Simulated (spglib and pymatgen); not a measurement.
A powder of Ba2CuTeO6 is tetragonal.

Simulated powder pattern, Cu Kα, λ = 1.54184 Å (kinematic, ideal powder, no thermal factors, no anomalous dispersion; the 18 strongest lines at most, above 1 %, up to 2θ = 90°):

```csv
2θ (°),I/Imax (%)
18.83,7.1
30.47,100
31.98,44
37.37,2.2
38.19,8.3
41.33,18
45.86,27
53.19,20
56.06,36
63.42,18
66.86,7.9
68.67,10
75.24,7.5
76.04,7.3
79.69,1.4
81.73,8.6
86.55,11
89.78,1.7
```

Problem. What lattice and cell parameters give these lines?

Solution. Centring I, a = b = 5.597 Å, c = 8.738 Å, α = β = γ = 90.00°. Lines: 18.83° (101), 30.47° (112), 31.98° (200), 37.37° (121)+(211), 38.19° (202), 41.33° (004), 45.86° (220), 53.19° (204), 56.06° (132)+(312), 63.42° (224), 66.86° (400), 68.67° (116), 75.24° (332), 76.04° (420)+(240), 79.69° (242)+(422), 81.73° (404), 86.55° (136)+(316), 89.78° (008). The structure behind the pattern has space group I4/m (No. 87); the lines alone need not fix it.

Coordinates from mp-10335 of the Materials Project (computed, not measured). By spglib and pymatgen, symprec 0.01 Å.
